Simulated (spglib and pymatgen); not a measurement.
Space group R3m, hexagonal axes (No. 160); a = b = 4.6473 Å, c = 22.7501 Å, α = β = 90.00°, γ = 120.00°

| atom | site | symmetry | x | y | z |
|---|---|---|---|---|---|
| Cd | 3a | 3m | 0.0000 | 0.0000 | 0.0002 |
| Hg | 3a | 3m | 0.0000 | 0.0000 | 0.5000 |
| Te | 3a | 3m | 0.0000 | 0.0000 | 0.8752 |
| Te | 3a | 3m | 0.0000 | 0.0000 | 0.3747 |

Decompose the zone-centre vibrations into irreducible representations and say which are IR or Raman active.

Point group 3m, 4 atoms in the primitive cell, 12 modes. Γ = 4A1 + 4E. Acoustic: A1 + E. IR active: 3A1 + 3E. Raman active: 3A1 + 3E. Silent: none. (Labels as in phonopy's character tables, standard setting.)

Structure: Materials Project mp-1226741, relaxed with DFT. Analysis: spglib and pymatgen, 0.01 Å.
